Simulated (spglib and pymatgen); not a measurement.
**K2NaYF6: one structure**

```cif
data_F24K8Na4Y4
_chemical_formula_sum 'K8 Na4 Y4 F24'
_space_group_name_H-M_alt 'Fm-3m'
_space_group_IT_number 225
_space_group_name_Hall '-F 4 2 3'
_cell_length_a 8.91657
_cell_length_b 8.91657
_cell_length_c 8.91657
_cell_angle_alpha 90.000
_cell_angle_beta 90.000
_cell_angle_gamma 90.000
loop_
_atom_site_label
_atom_site_type_symbol
_atom_site_symmetry_multiplicity
_atom_site_Wyckoff_symbol
_atom_site_fract_x
_atom_site_fract_y
_atom_site_fract_z
_atom_site_occupancy
K1 K 8 c 0.25000 0.25000 0.25000 1
Na1 Na 4 b 0.50000 0.50000 0.50000 1
Y1 Y 4 a 0.00000 0.00000 0.00000 1
F1 F 24 e 0.00000 0.00000 0.24440 1
```

Q: Which lines does a powder of this crystal give with Cu Kα radiation (λ = 1.54184 Å)?

A: Simulated powder pattern, Cu Kα, λ = 1.54184 Å (kinematic, ideal powder, no thermal factors, no anomalous dispersion; the 30 strongest lines at most, above 1 %, up to 2θ = 90°):

```tsv
2θ (°)	d (Å)	I/Imax (%)	hkl
17.23	5.148	44	(111)
19.92	4.458	25	(200)
28.31	3.152	100	(220)
33.33	2.688	22	(311)
34.86	2.574	11	(222)
40.47	2.229	73	(400)
44.28	2.046	8.4	(331)
45.49	1.994	12	(420)
50.12	1.820	39	(422)
53.39	1.716	9.1	(511)+(333)
58.56	1.576	42	(440)
61.53	1.507	8.8	(531)
62.50	1.486	5.4	(442)+(600)
66.30	1.410	17	(620)
69.08	1.360	2.8	(533)
69.99	1.344	1.5	(622)
73.60	1.287	13	(444)
76.26	1.249	4.9	(551)+(711)
77.14	1.237	2.2	(640)
80.63	1.192	19	(642)
83.23	1.161	5.0	(731)+(553)
87.53	1.115	5.8	(800)
```

The structure is the DFT-relaxed one (GGA, GGA+U or r2SCAN) of Materials Project entry mp-13799. Worked out with spglib and pymatgen to 0.01 Å.
